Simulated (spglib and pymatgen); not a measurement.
```
CELL_PARAMETERS angstrom
      0.00000     5.74726     5.74726
      5.74726     0.00000     5.74726
      5.74726     5.74726     0.00000
ATOMIC_POSITIONS crystal
  K  0.50000 0.50000 0.50000
  Cs 0.75000 0.75000 0.75000
  Cs 0.25000 0.25000 0.25000
  Bi 0.00000 0.00000 0.00000
  Cl 0.76330 0.23670 0.23670
  Cl 0.23670 0.76330 0.76330
  Cl 0.23670 0.76330 0.23670
  Cl 0.76330 0.23670 0.76330
  Cl 0.23670 0.23670 0.76330
  Cl 0.76330 0.76330 0.23670
```

Q: Compute the reciprocal basis b1, b2, b3 (a_i·b_j = 2π δ_ij).

A: rows in 1/Å:
```
-0.5466   0.5466   0.5466
 0.5466  -0.5466   0.5466
 0.5466   0.5466  -0.5466
```

Zone volume 0.6533 Å⁻³.

Q: Reduce the Γ-centred 5×5×5 Monkhorst–Pack mesh by symmetry and time reversal: how many points are left?

A: 10 of 125.

Q: Give a standard band path and its points in this reciprocal basis.

A: One answer among several that fit: the path of Hinuma et al. (seekpath, lattice type cF2): Γ–X, X–U, K–Γ, Γ–L, L–W, W–X.

```csv
point,k1,k2,k3
Γ,0.0000,0.0000,0.0000
X,0.5000,0.0000,0.5000
U,0.6250,0.2500,0.6250
K,0.3750,0.3750,0.7500
L,0.5000,0.5000,0.5000
W,0.5000,0.2500,0.7500
```

Coordinates from mp-1111877 of the Materials Project (computed, not measured). By spglib and pymatgen, symprec 0.01 Å.
